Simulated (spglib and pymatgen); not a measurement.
The cell below is in an arbitrary setting: basis, origin, orientation and order of atoms are not standard.

```xyz
28
Lattice="-6.7990 11.7759 0.0000 6.7990 0.0000 9.7173 6.7990 11.7759 9.7173" Properties=species:S:1:pos:R:3 pbc="T T T"
As     2.2779    15.4349    10.0303
As    -1.1216    11.4500     5.1716
As     2.2779     9.5470     5.8975
As     5.6774     5.5620    10.7561
Cl     5.6774    16.7786    14.1348
Cl     2.2779    10.1063     9.2762
I      2.2779     4.1265     6.4922
I      5.6774    10.9824    11.3508
Pb     2.2779    12.4674     7.8040
Pb     2.2779     6.7219     8.2607
Pb     5.6774     9.0653     8.4172
Pb    -1.1216     8.3870     3.4021
Pb    -4.5211    11.9351     2.6374
Pb     5.6774    14.4175    12.6627
Pb    -1.1216    14.9498     7.4960
Pb     9.0770     6.0436    13.2758
S      9.0770     9.3008    13.3662
S      2.2779    15.1982    12.2905
S     -2.7989     7.0363     1.5228
S      7.3548     7.0363    11.2401
S      5.6774     5.8081     8.5076
S      0.6006     8.0726     6.3814
S      3.9702    13.9712     9.5842
S     -2.8138    12.9137     4.7256
S     -1.1216    11.6866     7.4319
S      3.9553     8.0726     6.3814
S      7.3697    12.9137    14.4429
S      0.5857    13.9712     9.5842
```

Reduce this cell to its standard setting and name the space group.

Orthorhombic, point group mm2, Pearson symbol oP28; the primitive cell holds 28 atoms. Sites, in one of the equivalent choices of origin:

Space group Pmn2₁ (No. 31); a = 6.7990 Å, b = 11.7759 Å, c = 9.7173 Å, α = β = γ = 90.00°

| atom | site | symmetry | x | y | z |
|---|---|---|---|---|---|
| As | 2a | m.. | 0.0000 | 0.8308 | 0.4493 |
| As | 2a | m.. | 0.0000 | 0.3308 | 0.0240 |
| Pb | 2a | m.. | 0.5000 | 0.3717 | 0.2833 |
| Pb | 2a | m.. | 0.0000 | 0.1280 | 0.6885 |
| Pb | 2a | m.. | 0.0000 | 0.5707 | 0.2672 |
| Pb | 2a | m.. | 0.0000 | 0.0828 | 0.2202 |
| S | 4b | 1 | 0.2511 | 0.0449 | 0.9034 |
| S | 4b | 1 | 0.2467 | 0.4560 | 0.0738 |
| S | 2a | m.. | 0.5000 | 0.1491 | 0.1819 |
| S | 2a | m.. | 0.0000 | 0.3517 | 0.7926 |
| I | 2a | m.. | 0.0000 | 0.7911 | 0.0852 |
| Cl | 2a | m.. | 0.0000 | 0.2833 | 0.3717 |

Coordinates from mp-561299 of the Materials Project (computed, not measured). Worked out with spglib and pymatgen to 0.01 Å.
